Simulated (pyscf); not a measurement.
PySCF, gas phase, ωB97X-D3(BJ)/def2-SVP geometries.

**Question.** For the elementary gas-phase step `[F][C]([F])([F])[Cl]` + `[Cl]` [doublet] -> `[F][C]([F])([Cl])[Cl]` + `[F]` [doublet] (doublet surface; C–F broken, C–Cl formed), what barrier and reaction energy does ωB97M-D3(BJ)/def2-TZVP give, measured from the separated reactants?

**Answer.** ΔE‡ = 343.3 kJ/mol, ΔE = +174.2 kJ/mol. Zero-point energy shifts the barrier by -4.4 kJ/mol. It is a substitution at C, with an imaginary mode of 1612i cm⁻¹. On the product side the descent ends in what is likely a three-electron adduct, which functionals tend to overbind, 17.8 kJ/mol under the separated species and 194.3 kJ/mol under the saddle at ωB97X-D3(BJ)/def2-TZVP. This is the saddle that the search found; another between the same sides may lie lower. The angle at the attacked C is 160°. Left out: the spin-orbit lowering of Cl, F.
